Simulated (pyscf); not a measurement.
## Multi-bond step: H₃Si–SiH₂–GeH₃ (SMILES [SiH3][SiH2][GeH3]) + H₂O (SMILES O) + HF (SMILES F) -> HO–SiH(SiH₃)–GeH₃ (SMILES O[SiH]([SiH3])[GeH3]) + H₂ (SMILES [H][H]) + HF (SMILES F)

Gas phase, singlet surface, charge 0. Bonds broken: Si2–H4, H12–O13, H15–F16. Bonds formed: Si2–O13, H4–H15, H12–F16. Structures and frequencies: ωB97X-D3(BJ)/def2-SVP in PySCF.

Transition state (Å):

```xyz
16

Si    -0.2952    -1.9470     1.0802
Si     0.0228     0.2983     0.5613
Ge    -1.9456     1.5755     0.2867
H     -0.3539    -0.2347    -1.1561
H      0.9311    -2.7082     0.6905
H     -0.5343    -2.1575     2.5402
H     -1.4527    -2.4691     0.2977
H      0.6661     0.8956     1.8068
H     -2.4755     2.0935     1.6366
H     -3.0231     0.7122    -0.3884
H     -1.6573     2.7889    -0.6146
H      1.7766     0.1046    -1.1828
O      1.5960     0.7411    -0.3317
H      2.3546     0.8757     0.2532
H      0.4369    -0.5897    -1.7202
F      1.4874    -0.7676    -2.1055
```

One imaginary mode, 1035i cm⁻¹; descent along it reached the two sides named, in the forms told below.

| bond | change | reactant side (Å) | saddle | product side |
|---|---|---|---|---|
| Si2–H4 | breaks | 1.501 | 1.837 | 3.8 |
| H12–O13 | breaks | 0.968 | 1.078 | 1.629 |
| H15–F16 | breaks | 0.933 | 1.133 | 2.310 |
| Si2–O13 | forms | 3.0 | 1.862 | 1.711 |
| H4–H15 | forms | 1.741 | 1.034 | 0.761 |
| H12–F16 | forms | 1.981 | 1.302 | 0.947 |

Electronic energies relative to the separated reactants (kcal/mol):

```tsv
level	barrier	reaction energy	reverse barrier
ωB97X-D3(BJ)/def2-TZVP	20.6	-12.9	33.5
PBE/def2-TZVP	13.7	-11.4	25.1
r²SCAN/def2-TZVP	14.5	-13.6	28.1
B3LYP-D3(BJ)/def2-TZVP	18.2	-13.4	31.7
PBE0-D3(BJ)/def2-TZVP	16.6	-11.1	27.8
M06-2X/def2-TZVP	20.0	-14.7	34.7
ωB97M-D3(BJ)/def2-TZVP	20.4	-12.5	32.9
HF/def2-TZVP	48.3	-10.7	59.0
```

With ωB97M-D3(BJ)/def2-TZVP energies and thermal terms (ideal gas, 1 atm, RRHO with modes under 100 cm⁻¹ raised to 100, one conformer, R ln 2 for chiral ones without a mode under 150 cm⁻¹), in kcal/mol:

```tsv
T (K)	ΔH‡	ΔG‡	ΔH	ΔG
298	19.7	40.9	-15.2	-13.2
600	19.6	62.6	-14.1	-11.6
900	20.7	83.8	-13.1	-10.6
1200	22.4	104.6	-12.4	-9.9
```

On the reactant side the descent ends in a complex, 8.0 kcal/mol under the separated species and 28.5 kcal/mol under the saddle at ωB97X-D3(BJ)/def2-TZVP. On the product side the descent ends in a bound adduct (not fully relaxed), 10.6 kcal/mol under the separated species and 44.1 kcal/mol under the saddle at ωB97X-D3(BJ)/def2-TZVP. This is the saddle that the search found; another between the same sides may lie lower. Elements up to Kr have no core potential and no relativistic terms here.
